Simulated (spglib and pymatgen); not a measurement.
Space group C2/m (No. 12); a = 13.1241 Å, b = 3.4286 Å, c = 5.8942 Å, α = 90.00°, β = 115.77°, γ = 90.00°

| atom | site | symmetry | x | y | z |
|---|---|---|---|---|---|
| Li | 4i | m | 0.2084 | 0.5000 | 0.2358 |
| Cr | 2c | 2/m | 0.5000 | 0.5000 | 0.5000 |
| S | 4i | m | 0.3654 | 0.0000 | 0.4390 |
| S | 4i | m | 0.4368 | 0.5000 | 0.0544 |

Q: Expand the sites to the full conventional cell.

A: 14 atoms, in fractional coordinates:

```tsv
atom	x	y	z
Li	0.2083	0.5000	0.2358
Li	0.2917	0.0000	0.7642
Li	0.7083	0.0000	0.2358
Li	0.7917	0.5000	0.7642
Cr	0.0000	0.0000	0.5000
Cr	0.5000	0.5000	0.5000
S	0.1346	0.5000	0.5610
S	0.3654	0.0000	0.4390
S	0.6346	0.0000	0.5610
S	0.8654	0.5000	0.4390
S	0.0632	0.0000	0.9456
S	0.4368	0.5000	0.0544
S	0.5632	0.5000	0.9456
S	0.9368	0.0000	0.0544
```

The structure is the DFT-relaxed one (GGA, GGA+U or r2SCAN) of Materials Project entry mp-753833. Analysis: spglib and pymatgen, 0.01 Å.
